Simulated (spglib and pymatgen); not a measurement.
Consider the following.

```xyz
22
Lattice="7.6534 0.0000 0.0000 0.7164 9.3812 0.0000 3.5669 2.9376 9.8877" Properties=species:S:1:pos:R:3 pbc="T T T"
Rb     8.6183     6.3630     6.5288
Rb     3.3184     5.9559     3.3588
Rb     4.2524     2.2149     0.8177
Rb     7.6844    10.1040     9.0700
Rb     4.2116     4.3792     8.9899
Rb     7.7252     7.9396     0.8978
Rb     6.2308     3.3572     5.3730
Rb     5.7059     8.9617     4.5147
In     4.3363     7.9825     8.2097
In     7.6005     4.3364     1.6779
In     1.4536     1.0019     3.3628
In    10.4831    11.3170     6.5249
S      3.2717     8.9121     1.8124
S      8.6651     3.4067     8.0753
S      9.8263     7.7039     9.4507
S      2.1104     4.6150     0.4370
S      7.0768     1.9493     2.2732
S      4.8599    10.3695     7.6145
S      8.9606     9.5695     5.5786
S      2.9762     2.7493     4.3091
S      4.7518     6.4069     6.4557
S      7.1849     5.9120     3.4320
```

**Question.** Reduce this cell to its standard setting and name the space group.

**Answer.** Triclinic, point group -1, Pearson symbol aP22; the primitive cell holds 22 atoms. Sites, in one of the equivalent choices of origin:

Space group P-1 (No. 2); a = 7.653 Å, b = 9.409 Å, c = 10.914 Å, α = 72.95°, β = 70.92°, γ = 85.63°

```tsv
atom	site	symmetry	x	y	z
Rb	2i	1	0.2258	0.5285	0.3397
Rb	2i	1	0.4974	0.2102	0.0827
Rb	2i	1	0.1095	0.1821	0.9092
Rb	2i	1	0.5433	0.1877	0.5434
In	2i	1	0.8757	0.4091	0.1697
In	2i	1	0.0314	0.0003	0.3401
S	2i	1	0.2585	0.8926	0.1833
S	2i	1	0.2104	0.4781	0.0442
S	2i	1	0.8048	0.1358	0.2299
S	2i	1	0.1711	0.1566	0.4358
S	2i	1	0.2718	0.4785	0.6529
```

Structure: Materials Project mp-27670, relaxed with DFT. Worked out with spglib and pymatgen to 0.01 Å.
